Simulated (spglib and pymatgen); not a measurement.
Simulated powder pattern, Cu Kα, λ = 1.54184 Å (kinematic, ideal powder, no thermal factors, no anomalous dispersion; the 14 strongest lines at most, above 1 %, up to 2θ = 90°):

| 2θ (°) | I/Imax (%) |
|---|---|
| 16.87 | 10 |
| 23.95 | 3.6 |
| 29.44 | 2.1 |
| 34.12 | 100 |
| 38.30 | 7.8 |
| 42.12 | 6.5 |
| 45.67 | 8.0 |
| 49.03 | 27 |
| 61.08 | 47 |
| 63.86 | 1.8 |
| 71.85 | 12 |
| 76.98 | 2.1 |
| 79.50 | 2.3 |
| 81.99 | 16 |

**Question.** Which structure gives this pattern?
A. CeFe4(CuO4)3, Im-3 (No. 204), a = b = c = 7.4940 Å, α = β = γ = 90.00°
B. PrMn4(CuO4)3, Im-3 (No. 204), a = b = c = 7.4645 Å, α = β = γ = 90.00°
C. CeMn4(CuO4)3, Im-3 (No. 204), a = b = c = 7.4323 Å, α = β = γ = 90.00°

**Answer.** C, CeMn4(CuO4)3, Im-3 (No. 204), a = b = c = 7.4323 Å, α = β = γ = 90.00°

Other candidates: PrMn4(CuO4)3, DFT-relaxed, Materials Project mp-559926; CeFe4(CuO4)3, DFT-relaxed, Materials Project mp-1105352.

Coordinates from mp-1106150 of the Materials Project (computed, not measured). (spglib and pymatgen; tolerance 0.01 Å.)
